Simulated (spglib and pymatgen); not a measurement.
Space group I4/mcm (No. 140); a = b = 5.8035 Å, c = 11.5924 Å, α = β = γ = 90.00°

| atom | site | symmetry | x | y | z |
|---|---|---|---|---|---|
| K | 4a | 422 | 0.0000 | 0.0000 | 0.2500 |
| Ag | 4d | m.mm | 0.0000 | 0.5000 | 0.0000 |
| F | 16l | ..m | 0.3313 | 0.1687 | 0.1152 |

Problem. Which reflections appear in the electron diffraction pattern down [011]?

Solution. one of each Friedel pair, out to 0.84 1/Å (kinematic intensities, thin crystal, no double diffraction; above 0.5 % of the strongest):

```json
[
 {"hkl": "200", "g (1/Å)": "0.345", "d (Å)": "2.902", "I (%)": "100"},
 {"hkl": "0 2 -2", "g (1/Å)": "0.385", "d (Å)": "2.595", "I (%)": "8.2"},
 {"hkl": "2 1 -1", "g (1/Å)": "0.395", "d (Å)": "2.533", "I (%)": "24"},
 {"hkl": "2 -1 1", "g (1/Å)": "0.395", "d (Å)": "2.533", "I (%)": "24"},
 {"hkl": "2 2 -2", "g (1/Å)": "0.517", "d (Å)": "1.934", "I (%)": "11"},
 {"hkl": "2 -2 2", "g (1/Å)": "0.517", "d (Å)": "1.934", "I (%)": "11"},
 {"hkl": "400", "g (1/Å)": "0.689", "d (Å)": "1.451", "I (%)": "31"},
 {"hkl": "4 1 -1", "g (1/Å)": "0.716", "d (Å)": "1.397", "I (%)": "11"},
 {"hkl": "4 -1 1", "g (1/Å)": "0.716", "d (Å)": "1.397", "I (%)": "11"},
 {"hkl": "0 4 -4", "g (1/Å)": "0.771", "d (Å)": "1.297", "I (%)": "91"},
 {"hkl": "4 2 -2", "g (1/Å)": "0.790", "d (Å)": "1.266", "I (%)": "5.7"},
 {"hkl": "4 -2 2", "g (1/Å)": "0.790", "d (Å)": "1.266", "I (%)": "5.7"},
 {"hkl": "2 4 -4", "g (1/Å)": "0.844", "d (Å)": "1.184", "I (%)": "29"},
 {"hkl": "2 -4 4", "g (1/Å)": "0.844", "d (Å)": "1.184", "I (%)": "29"}
]
```

Coordinates from mp-7387 of the Materials Project (computed, not measured). Analysis: spglib and pymatgen, 0.01 Å.
